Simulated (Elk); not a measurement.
```
CELL_PARAMETERS angstrom
      0.00000     1.79846     1.79846
      1.79846     0.00000     1.79846
      1.79846     1.79846     0.00000
ATOMIC_POSITIONS crystal
  B  0.00803 0.00803 0.00803
  N  0.25000 0.25000 0.25000
```

Method of the run: PBE, all-electron FP-LAPW, Elk's shipped species files, default APW+lo basis (Elk).

The set-up and first iterations of an Elk log for BN (R3m, 2 atoms in the cell):

```
│ Elk code version 10.2.4 │

All units are atomic (Hartree, Bohr, etc.)

│ Ground-state run starting from atomic densities │

Lattice vectors :
   0.000000000       3.398600625       3.398600625
   3.398600625       0.000000000       3.398600625
   3.398600625       3.398600625       0.000000000

Unit cell volume      :    78.51097933
Brillouin zone volume :    3.159433439

Muffin-tin inner radius fraction :   0.1000000000E-01

Nuclei treated as point charges

Species :    1 (B)
 parameters loaded from : B.in
 name : boron
 nuclear charge    :   -5.000000000
 electronic charge :    5.000000000
 atomic mass :    19707.24741
 muffin-tin radius :    1.399391798
 number of radial points in muffin-tin :    297
 atomic positions (lattice), magnetic fields (Cartesian) :
   1 :   0.00000000  0.00000000  0.00000000    0.00000000  0.00000000  0.00000000

Species :    2 (N)
 parameters loaded from : N.in
 name : nitrogen
 nuclear charge    :   -7.000000000
   [... lines left out ...]
 using average radius
Maximum |G+k| for APW functions       :    6.617160409
Maximum (1/2)|G+k|²                   :    21.89340594
Maximum |G| for potential and density :    13.23432182
 potential will be trimmed for |G| > 2 gkmax
Constant for pseudocharge density :    5
Radial integration step length :    4

G-vector grid sizes :     21    21    21
Number of G-vectors :     3119

Maximum angular momentum used for
 APW functions                      :    8
 outer part of muffin-tin           :    6
 inner part of muffin-tin           :    1

Total nuclear charge    :   -12.00000000
Total core charge       :    4.000000000
Total valence charge    :    8.000000000
Total excess charge     :    0.000000000
Total electronic charge :    12.00000000

Effective Wigner radius, rₛ :    1.160255172

Number of empty states         :    8
Total number of valence states :   12
Total number of core states    :    4

Total number of local-orbitals :    9

Exchange-correlation functional :     20     0     0
 Perdew-Burke-Ernzerhof, Phys. Rev. Lett. 77, 3865 (1996)
 gradient requirement :    1
 generalised gradient approximation (GGA)

Smearing type :    3
 Fermi-Dirac
Smearing width :   0.7349860000E-03
Effective electronic temperature (K) :    232.0902224

Mixing type :    3
 Broyden mixing, J. Phys. A: Math. Gen. 17, L317 (1984)

Kohn-Sham potential initialised from atomic data
│ Self-consistent loop started │
│ Loop number : 1 │
 total energy                :     -82.1493088160
│ Loop number : 2 │
 total energy                :     -82.1131353812
RMS change in Kohn-Sham potential (target) :    5.914266286     (  0.1000000000E-05)
Absolute change in total energy (target)   :   0.3617343484E-01 (  0.1000000000E-03)
│ Loop number : 3 │
 total energy                :     -81.5231981403
RMS change in Kohn-Sham potential (target) :    4.542009491     (  0.1000000000E-05)
Absolute change in total energy (target)   :   0.5989805996     (  0.1000000000E-03)
│ Loop number : 4 │
 total energy                :     -80.4721427875
RMS change in Kohn-Sham potential (target) :    1.941192232     (  0.1000000000E-05)
Absolute change in total energy (target)   :    1.200800503     (  0.1000000000E-03)
│ Loop number : 5 │
 total energy                :     -79.9259961729
RMS change in Kohn-Sham potential (target) :   0.5553487426     (  0.1000000000E-05)
Absolute change in total energy (target)   :   0.8463467403     (  0.1000000000E-03)
│ Loop number : 6 │
 total energy                :     -79.7585649293
RMS change in Kohn-Sham potential (target) :   0.1120785396     (  0.1000000000E-05)
Absolute change in total energy (target)   :   0.3790179286     (  0.1000000000E-03)
│ Loop number : 7 │
 total energy                :     -79.7213689512
RMS change in Kohn-Sham potential (target) :   0.9229740876E-02 (  0.1000000000E-05)
   [... lines left out ...]
```

Will this run converge, and how will it end?

The run ended unconverged after 200 iterations. It gives no final result for the task that was set. The log goes on:

```
Absolute change in total energy (target)   :   0.4129770258E-03 (  0.1000000000E-03)
│ Loop number : 134 │
 total energy                :     -79.7654456640
   [... lines left out ...]
RMS change in Kohn-Sham potential (target) :    1.257225123     (  0.1000000000E-05)
Absolute change in total energy (target)   :    3898.478147     (  0.1000000000E-03)
│ Loop number : 198 │
 total energy                :     -64.4313931821
RMS change in Kohn-Sham potential (target) :    1.220988325     (  0.1000000000E-05)
Absolute change in total energy (target)   :    974.2291726     (  0.1000000000E-03)
│ Loop number : 199 │
 total energy                :     -64.7537232743
RMS change in Kohn-Sham potential (target) :    1.193345025     (  0.1000000000E-05)
Absolute change in total energy (target)   :    243.8796232     (  0.1000000000E-03)
│ Loop number : 200 │
Reached self-consistent loops maximum

Energies :
 Fermi                       :      1.54763218947
 total energy                :     -65.8314783375

Density of states at Fermi energy :   0.1360578266E-06
 (states/Hartree/unit cell)

Estimated indirect band gap :   0.1252078030
 from k-point      1 to k-point      8
Estimated direct band gap   :   0.3001890898
 at k-point      1

Charges :
 core                        :    4.000000000
 valence                     :    8.000000000
 interstitial                :    3.356095692
 muffin-tins (core leakage)
  species :    1 (B)
   atom    1                 :    3.178389125     (  0.1074005602E-02)
  species :    2 (N)
   atom    1                 :    5.465515183     (  0.1221767691E-04)
 total in muffin-tins        :    8.643904308
 total calculated charge     :    11.99586166
 total charge                :    12.00000000
 error                       :   0.4138344280E-02

│ Self-consistent loop stopped │
```

The starting cell has typed, rounded lattice constants, without a prior relaxation at this level. Its lattice was rescaled by up to half a per cent. One atom was moved a little off its site on purpose. Values depend on the basis (sphere radii, cutoffs, local orbitals), which need not be converged.

The run was DFT, PBE, all-electron FP-LAPW, Elk's shipped species files, default APW+lo basis. Main settings of its input:

* **xctype**: 20
* **rgkmax**: 9.26
* **stype**: 3
* **swidth**: 0.000734986 Ha
* **ngridk**: 4 4 4
